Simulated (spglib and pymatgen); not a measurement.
## BaLa$_{2}$O$_{4}$ in Pnma

Space group Pnma (No. 62); a = 10.7453 Å, b = 3.7008 Å, c = 12.6646 Å, α = β = γ = 90.00°

```csv
atom,site,symmetry,x,y,z
Ba,4c,.m.,0.2500,0.2500,0.1465
La,4c,.m.,0.0748,0.7500,0.3858
La,4c,.m.,0.4179,0.2500,0.3882
O,4c,.m.,0.0129,0.2500,0.2829
O,4c,.m.,0.0690,0.7500,0.0767
O,4c,.m.,0.1252,0.2500,0.5170
O,4c,.m.,0.2129,0.2500,0.8231
```

Question: Decompose the zone-centre vibrations into irreducible representations and say which are IR or Raman active.

Answer: Point group mmm, 28 atoms in the primitive cell, 84 modes. Γ = 14Ag + 7B1g + 14B2g + 7B3g + 7Au + 14B1u + 7B2u + 14B3u. Acoustic: B1u + B2u + B3u. IR active: 13B1u + 6B2u + 13B3u. Raman active: 14Ag + 7B1g + 14B2g + 7B3g. Silent: 7Au. (Labels as in phonopy's character tables, standard setting.)

Structure: Materials Project mp-752656, relaxed with DFT. (spglib and pymatgen; tolerance 0.01 Å.)
